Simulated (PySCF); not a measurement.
Gas-phase reaction: GaH₃.NH₃ + GaH → 2 GaH₃ + NH

Computed with PySCF and rigid-rotor harmonic-oscillator thermochemistry at 1 bar. † marks an energy on the PBE0/def2-TZVP geometry and frequencies; other levels use their own. 6-31G* has spherical d functions here. Open shells (unrestricted): NH (multiplicity 3); the rest are closed-shell singlets. Ga: all electrons, no relativistic terms. Adducts (GaH₃.NH₃) have no counterpoise correction, and HF, PBE, BLYP, B3LYP and PBE0 lack dispersion. GaH₃.NH₃, GaH, GaH₃: computed as isolated molecules; such fragments, hydroxides, amides, oligomers or adducts are transient or little studied in the gas.

BLYP/def2-TZVP† gives ΔH°(298 K) = 410 kJ.

Problem. What do PBE/def2-SVP, HF/6-31G*, HF/def2-TZVP† give?

Solution. PBE/def2-SVP: 441 kJ; HF/6-31G*: 218 kJ; HF/def2-TZVP†: 229 kJ. For scale, ΔH°(298 K) is 410 kJ at this level, 414 kJ at ωB97M-V/def2-TZVP†, and runs from 218 to 679 kJ over the 20 levels computed.
